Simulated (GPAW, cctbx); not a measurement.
## How far are the atoms of AgTe2Ir from free atoms?

Question: by how much does bonding change the X-ray structure factors of AgTe2Ir, how firmly does DFT give the change, and what does a routine refinement make of it?

The start was made by putting kin elements into a known structure type; the compound need not exist, or be stable, in this form. All numbers below are calculated.

### 1. Relax the structure

The density hangs on the geometry, so cell and atoms are relaxed first, with the symmetry held. The cutoff is set higher than for the density because stress converges slowly with plane waves.

Settings: GPAW 26.7.0, PBE, 570 eV, 6×6×6 k-points, Fermi–Dirac width 0.1 eV, BFGS to 0.03 eV/Å.

```text
cell
1.0
    -1.830000000    3.169652978    0.000000000
    -3.660000000    0.000000000    0.000000000
    -1.830000000    1.056550993    6.958333333
Ir Te Ag
1 2 1
Direct
0.000699993 0.000699993 0.997900021
0.274699993 0.274699993 0.175900021
0.726766660 0.726766660 0.819700020
0.851166660 0.851166660 0.446500020
```

```console
$ OMP_NUM_THREADS=1 mpirun -n 4 gpaw python run.py > gpaw.log
```

```text
BFGS:    0      -16.613885        5.672963
BFGS:    1      -17.942470        3.511679
BFGS:    2      -18.759032        1.421484
BFGS:    3      -18.907454        1.030392
...
BFGS:   17      -19.146128        0.079377
BFGS:   18      -19.146491        0.035900
BFGS:   19      -19.146716        0.018647
cell  4.1170 4.1170 7.3886  73.82 73.82 60.00
volume 102.690 A^3, largest force 0.019 eV/A, largest stress 0.11 GPa
```

The cell moved far, while the k-mesh and basis were chosen for the start, so the final shape may be somewhat biased.

After 19 steps the volume has changed by +27.2 % and the energy by -2.533 eV; the largest stress left is 0.11 GPa. It took 30 min on 4 cores of Arm Neoverse N1 (shared host), peak memory 1.6 GiB.

Relaxed structure: R3m (no. 160), a = 4.1170 Å, b = 4.1170 Å, c = 20.9876 Å, α = 90.00°, β = 90.00°, γ = 120.00°.

```
atom  mult.    x    y       z
 Ir1      3  2/3  1/3  0.3333
 Te1      3  2/3  1/3  0.0618
 Te2      3    0    0  0.2735
 Ag1      3    0    0  0.1448
```

### 2. The all-electron density

X-rays see the whole electron density, so the PAW density is rebuilt with its core regions. Subtracting spherical free atoms from the same code cancels the cores and leaves the deformation density Δρ, the part due to bonding.

Settings: PBE, 450 eV, 7×7×7 k-points, Fermi–Dirac width 0.1 eV; primitive cell of 4 atoms.

```console
$ OMP_NUM_THREADS=1 mpirun -n 4 gpaw python run.py > gpaw.log
```

```text
|iter:   1|       0s |  -20.111895 | +0.07 |       |
|iter:   2|       7s |  -19.636766 | -1.68 | -1.20 |
|iter:   3|      14s |  -19.148774 | -1.71 | -1.29 |
...
|iter:   9|      60s |  -19.106234c| -6.12 | -3.73 |
|iter:  10|      68s |  -19.106239c| -7.20 | -4.19c|
|iter:  11|      75s |  -19.106240c| -8.13c| -4.58c|
```

```text
gpts.py:43: UserWarning: Initial realspace grid (21,21,40) inconsistent with symmetries.
gpts.py:43: UserWarning: Initial realspace grid (21,21,40) inconsistent with symmetries.
gpts.py:43: UserWarning: Initial realspace grid (21,21,40) inconsistent with symmetries.
gpts.py:43: UserWarning: Initial realspace grid (21,21,40) inconsistent with symmetries.
gpts.py:70: UserWarning: Using symmetrized grid: (40,40,40).
gpts.py:70: UserWarning: Using symmetrized grid: (40,40,40).
gpts.py:70: UserWarning: Using symmetrized grid: (40,40,40).
gpts.py:70: UserWarning: Using symmetrized grid: (40,40,40).
grid (80, 80, 80)  electrons 228.000  moved by bonding 0.986 e
deformation density beyond 0.5 A of the nuclei: max 0.378, min -0.517 e/A^3
atom        x       y       z   Voronoi charge  moment
Ir1    0.0000  0.0000  0.9999     -0.291       0.00
Te2    0.2716  0.2716  0.1853      0.070       0.00
Te3    0.7265  0.7265  0.8204      0.132       0.00
Ag4    0.8552  0.8552  0.4343      0.089       0.00
mean inner potential of superposed free atoms 19.581 V
total magnetic moment 0.000 muB
```

Deformation density in a plane through the shortest contact of the Ir atom at the origin, in 0.01 e/Å³ (clipped at ±99); x from -1.6 to 4.3 Å, y from 2.4 down to -2.4 Å:

```text
  7  -2   .   .  -1  -4  -4  -2  -1  -1  -1   0   0   0   0   0
  2  -3  -5  -4  -2  -1  -2  -1  -1  -1  -1  -1   0   0   0   0
  0  -1   1   7   8   4   1   0  -1  -1  -2  -1   0   0   0   0
  0   1   4   6   4   3   2   1   0  -2  -4  -2  -1   0   0   0
  1   2   2  -4 -22   1   2   3   2  -2  -4  -2  -1   0   0   0
  4   4   0  10   .  19  -4   3   7   0  -2   .  -2  -2  -2  -1
  7   3 -21   .   .   . -27   3   9  -1   .   .   .  -3  -3  -2
  5   3  -5  17   .   7   1   4   5  -2  -3   .  -3  -4  -3  -2
  1   2   2   3 -21  -8   2   2   1  -3  -3   0   3   1  -1  -1
  0   1   1   2   2   5   4   1   0   0   3   8   9   5   2   0
 -1   0   1   3   6   6   2  -1   0   1   3   2  -3   1   2   1
 -1  -1  -2  -2  -2  -3  -5  -4   1   3   2  -2 -40   8   3   3
 -1  -1  -3  -4  -2   .   .  -3   6   5  -7   2   .   . -17   2
```

Atoms in or within 0.15 Å of the plane: Ir (0.0, 0.0), Te (2.7, 0.0) Å. Dots mark points within about 0.45 Å of a nucleus; large values next to them are atomic features.

Ir gains most (-0.29 e) and Te loses most (+0.10 e), in averages over each element's sites; Ir is the most electronegative element, but the order of the others doesn't follow electronegativity. Such charges fall far short of formal ones, since overlapping free atoms already put density on their neighbours. Along the shortest contact from the Ir atom at the map's origin, Ir–Te at 2.69 Å, Δρ is +0.08 e/Å³ at the midpoint and highest, +0.09, 1.48 Å from Ir (points within 0.5 Å of a nucleus left out): a bond charge, the mark of covalency. At the midpoints of other shortest contacts it is +0.08 (Te–Ag, 2.70 Å) and +0.02 (Ir–Ag, 3.04 Å) e/Å³. Point values carry grid noise of about 0.01 e/Å³. The run needed 11 iterations, 1.7 min.

### 3. Structure factors

The Fourier components of Δρ, added to those of the free atoms, give the static X-ray structure factors; the Mott–Bethe relation turns them into the Fourier components V of the potential that fast electrons feel.

```text
static structure factors of the conventional cell: F in electrons, V (Mott-Bethe) in volts
   h  k  l      d  |F| table  |F| free   |F| DFT   change   |V| free  |V| DFT  change %
   0  0  3  6.9959   229.878   229.932   230.477    0.544     5.621    5.230     -6.9
   1  0  1  3.5151   266.198   266.021   266.628    0.607     5.383    5.278     -1.9
   0  0  6  3.4979   150.654   150.404   150.727    0.323     2.684    2.660     -0.9
   1  0 -2  3.3759   142.559   142.558   142.162   -0.396     4.542    4.617      1.6
   1  0  4  2.9490   322.042   322.215   322.853    0.638     6.876    6.794     -1.2
   1  0 -5  2.7174   121.900   121.667   121.462   -0.205     2.866    2.903      1.3
   0  0  9  2.3320   120.852   120.886   120.360   -0.527     3.433    3.474      1.2
   1  0  7  2.2947   505.800   505.487   504.722   -0.765     9.955   10.015      0.6
   1  0 -8  2.1131   359.235   358.914   358.427   -0.486     6.551    6.583      0.5
   1  1  0  2.0585   527.139   526.837   526.212   -0.625     9.908    9.948      0.4
   1  1  3  1.9748   187.565   187.521   187.076   -0.445     2.914    2.940      0.9
   1  0 10  1.8087    56.536    56.433    56.363   -0.070     0.584    0.586      0.3
   2  0 -1  1.7763   221.960   221.646   220.975   -0.671     3.464    3.495      0.9
   1  1  6  1.7741   126.413   126.095   125.642   -0.453     1.843    1.861      1.0
```

The largest X-ray change is -0.77 e on 107, 0.2 % of |F|. For electrons V goes as (Z − F)/g², so a change of F counts against Z − F, which is small at low angle and wherever the atoms' terms cancel: |V| of 003 moves by -6.9 % (5.62 to 5.23 V) against +0.2 % in |F|. The last three rows still change by up to 0.67 e; the table stops while the angles are still low. The tabulated Hartree–Fock atoms differ from the free DFT atoms by up to 0.32 e, so the choice of reference atom matters too.

### 4. The functional ladder

The same geometry is run with other functionals, to see whether the bonding signal is larger than the spread between approximations. Free atoms are LDA for LDA and PBE otherwise; meta-GGAs and hybrids keep PBE cores. Any other changed setting is in the row's label.

```
   run  ΔF 107 (e)  ΔF 104 (e)  ΔF 110 (e)  q(Ir) (e)  moved (e)     time
   PBE      -0.765      +0.638      -0.625     -0.291      0.986  1.7 min
   LDA      -0.739      +0.601      -0.627     -0.292      0.955     89 s
r2SCAN      -0.677      +0.693      -0.564     -0.294      1.036  5.1 min
```

At the base's settings ΔF(107) spans -0.765 to -0.677 e, a spread of 12 % of the PBE value; over the three listed reflections the spread is at most 14 %, so sign and size hold across the functionals. Times are from shared hosts.

### 5. Refining ordinary atoms against data with bonding

Routine crystallography fits spherical atoms. To see the bias, intensities are simulated from tabulated atoms plus the DFT change ΔF, so that bonding alone can misfit (3446 reflections of the full sphere, merged to the counts below, to 0.5 Å, 1.5 % proportional noise plus counting noise, assumed isotropic U as listed, Δρ smeared by the mean U) and refined with cctbx over different ranges.

| range | data | R1 | GooF | U Ir1 (true 0.0039) | U Te1 (true 0.0046) | U Te2 (true 0.0046) | U Ag1 (true 0.0048) | largest shift (Å) | Δρ max, min (e/Å³) |
| --- | --- | --- | --- | --- | --- | --- | --- | --- | --- |
| all data | 740 | 0.0049 | 0.90 | 0.0039 | 0.0046 | 0.0046 | 0.0048 | 0.0002 | 0.46, -0.50 |
| low resolution, d > 0.84 | 180 | 0.0043 | 0.89 | 0.0038 | 0.0046 | 0.0047 | 0.0048 | 0.0004 | 0.22, -0.20 |
| high order, d < 0.75 | 490 | 0.0055 | 0.91 | 0.0039 | 0.0046 | 0.0046 | 0.0048 | 0.0002 | 0.35, -0.36 |
| occupancies free, d > 0.7 | 294 | 0.0044 | 0.88 | 0.0039 | 0.0046 | 0.0046 | 0.0048 | 0.0002 | 0.27, -0.26 |

With all data GooF is 0.90, so at this noise the bonding hardly shows; the top residual peak lies 2.43 Å from Ag and 2.43 Å from Ag. No U is off by more than 3 s.u. at low resolution. With Ir1 held at 1 and the scale free, the other occupancies refine to Te1 1.000(0.002), Te2 1.000(0.002) and Ag1 1.000(0.002), within three s.u. of full.

### 6. Answer

Bonding moves 0.99 e in the primitive cell of AgTe2Ir and changes the structure factors of the conventional cell in the table above by at most 0.77 e (107, 0.2 %), and among reflections above 2 % of the strongest by up to 0.4 % (009). The shortest bond, Ir–Te, has Δρ = +0.08 e/Å³ at its midpoint, a covalent bond charge. At the base's settings ΔF(107) spans -0.765 to -0.677 e, a spread of 12 % of the PBE value; over the three listed reflections the spread is at most 14 %, so sign and size hold across the functionals. With all data GooF is 0.90, so at this noise the bonding hardly shows. Limits: static density, frozen cores, no spin–orbit coupling.

[Outputs are excerpts: Python notices, other lines and further rows are left out; steps that failed or that the build refused (PBEsol, TPSS) are not shown.]

[Logs are printed without paths, hosts, clocks, repeated set-up lines and the standing remarks that a program may print on its own settings, such as how far it seeks lower states.]
